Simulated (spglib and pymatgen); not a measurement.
```cif
data_Cd6F18Na6
_chemical_formula_sum 'Na6 Cd6 F18'
_space_group_name_H-M_alt 'R3c :H'
_space_group_IT_number 161
_space_group_name_Hall 'R 3 -2"c'
_cell_length_a 5.72624
_cell_length_b 5.72624
_cell_length_c 14.97646
_cell_angle_alpha 90.000
_cell_angle_beta 90.000
_cell_angle_gamma 120.000
loop_
_atom_site_label
_atom_site_type_symbol
_atom_site_symmetry_multiplicity
_atom_site_Wyckoff_symbol
_atom_site_fract_x
_atom_site_fract_y
_atom_site_fract_z
_atom_site_occupancy
Na1 Na 6 a 0.00000 0.00000 0.29160 1
Cd1 Cd 6 a 0.00000 0.00000 0.00258 1
F1 F 18 b 0.04231 0.36580 0.06727 1
```

Question: Decompose the zone-centre vibrations into irreducible representations and say which are IR or Raman active.

Answer: Point group 3m, 10 atoms in the primitive cell, 30 modes. Γ = 5A1 + 5A2 + 10E. Acoustic: A1 + E. IR active: 4A1 + 9E. Raman active: 4A1 + 9E. Silent: 5A2. (Labels as in phonopy's character tables, standard setting.)

The structure is the DFT-relaxed one (GGA, GGA+U or r2SCAN) of Materials Project entry mp-4360. Worked out with spglib and pymatgen to 0.01 Å.
